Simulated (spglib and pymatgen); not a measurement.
Space group P6₃ (No. 173); a = b = 9.5886 Å, c = 6.0061 Å, α = β = 90.00°, γ = 120.00°

| atom | site | symmetry | x | y | z |
|---|---|---|---|---|---|
| Y | 6c | 1 | 0.2450 | 0.3930 | 0.2651 |
| Be | 2b | 3.. | 0.6667 | 0.3333 | 0.3482 |
| Cr | 2a | 3.. | 0.0000 | 0.0000 | 0.4609 |
| S | 6c | 1 | 0.2269 | 0.0884 | 0.2039 |
| S | 6c | 1 | 0.5828 | 0.1029 | 0.4846 |
| S | 2b | 3.. | 0.3333 | 0.6667 | 0.4984 |

Generate every atomic position in the conventional cell.

24 atoms, in fractional coordinates:

```csv
atom,x,y,z
Y,0.1480,0.7550,0.2651
Y,0.2450,0.3930,0.2651
Y,0.3930,0.1480,0.7651
Y,0.6070,0.8520,0.2651
Y,0.7550,0.6070,0.7651
Y,0.8520,0.2450,0.7651
Be,0.3333,0.6667,0.8482
Be,0.6667,0.3333,0.3482
Cr,0.0000,0.0000,0.4609
Cr,0.0000,0.0000,0.9609
S,0.0884,0.8615,0.7039
S,0.1385,0.2269,0.7039
S,0.2269,0.0884,0.2039
S,0.7731,0.9116,0.7039
S,0.8615,0.7731,0.2039
S,0.9116,0.1385,0.2039
S,0.1029,0.5201,0.9846
S,0.4172,0.8971,0.9846
S,0.4799,0.5828,0.9846
S,0.5201,0.4172,0.4846
S,0.5828,0.1029,0.4846
S,0.8971,0.4799,0.4846
S,0.3333,0.6667,0.4984
S,0.6667,0.3333,0.9984
```

Structure: Materials Project mp-1191316, relaxed with DFT. Analysis: spglib and pymatgen, 0.01 Å.
